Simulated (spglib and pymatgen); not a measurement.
# GdSnPd in Pnma

Space group Pnma (No. 62); a = 7.313 Å, b = 4.650 Å, c = 7.955 Å, α = β = γ = 90.00°

```
atom  site  symmetry       x       y       z
----  ----  --------  ------  ------  ------
Gd      4c       .m.  0.0106  0.2500  0.2955
Sn      4c       .m.  0.1915  0.2500  0.9126
Pd      4c       .m.  0.2029  0.7500  0.0843
```

Problem. Decompose the zone-centre vibrations into irreducible representations and say which are IR or Raman active.

Solution. Point group mmm, 12 atoms in the primitive cell, 36 modes. Γ = 6Ag + 3B1g + 6B2g + 3B3g + 3Au + 6B1u + 3B2u + 6B3u. Acoustic: B1u + B2u + B3u. IR active: 5B1u + 2B2u + 5B3u. Raman active: 6Ag + 3B1g + 6B2g + 3B3g. Silent: 3Au. (Labels as in phonopy's character tables, standard setting.)

Structure: Materials Project mp-1103503, relaxed with DFT. Worked out with spglib and pymatgen to 0.01 Å.
